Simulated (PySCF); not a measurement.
Gas-phase reaction: SiO2 + 2 FO = SiOF2 + O3

Computed with PySCF (xtb for GFN2) and rigid-rotor harmonic-oscillator thermochemistry at 1 bar. † marks an energy on the PBE0/def2-TZVP geometry and frequencies; other levels use their own. 6-31G* has spherical d functions here. Open shells (unrestricted): FO (multiplicity 2, electronic degeneracy 4); the rest are closed-shell singlets. GFN2 has no spin-polarisation term. Spin-orbit splitting is ignored; it lowers the true energy and changes the entropy of FO. B3LYP is the form with VWN-RPA correlation. SiOF2: computed as isolated molecules; such fragments, hydroxides, amides, oligomers or adducts are transient or little studied in the gas. The harmonic model lacks anharmonicity and excited electronic states, which grow with temperature; levels with a mode under 35 cm⁻¹ are left out. Strong static correlation: O3.

| level | ΔE electronic, kJ | ΔH°(298 K), kJ | ΔS°(298 K), J/K | ΔG°(1600 K), kJ |
|---|---|---|---|---|
| B3LYP/6-31G* | -632 | -624 | -151 | -378 |
| B3LYP/def2-TZVP† | -640 | -631 | -150 | -386 |
| GFN2-xTB | -623 | -617 | -143 | -386 |
| PBE/def2-SVP | -665 | -658 | -149 | -418 |
| PBE0/def2-QZVP† | -659 | -651 | -150 | -406 |
ΔH° is lowest at PBE/def2-SVP and highest at GFN2-xTB. No reference value is set beside these.
